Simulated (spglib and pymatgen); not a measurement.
Cs$_{2}$KTiF$_{6}$: cubic, a = 9.2517 Å, b = 9.2517 Å, c = 9.2517 Å, α = 90.00°, β = 90.00°, γ = 90.00°.

**Question.** Compute d for (-2 3 -1) and (321) and their interplanar angle.

**Answer.** d(-2 3 -1) = 2.473 Å, d(321) = 2.473 Å, angle between normals 94.1°; both lie in the zone [5 -1 -13].

**Question.** Compute d for (-2 1 3) and (-2 2 1) and their interplanar angle.

**Answer.** d(-2 1 3) = 2.473 Å, d(-2 2 1) = 3.084 Å, angle between normals 36.7°; both lie in the zone [-5 -4 -2].

**Question.** Give the spacings of the planes (-2 3 3) and (-2 2 1) and the angle between them.

**Answer.** d(-2 3 3) = 1.972 Å, d(-2 2 1) = 3.084 Å, angle between normals 22.5°; both lie in the zone [-3 -4 2].

The structure is the DFT-relaxed one (GGA, GGA+U or r2SCAN) of Materials Project entry mp-6178. By spglib and pymatgen, symprec 0.01 Å.
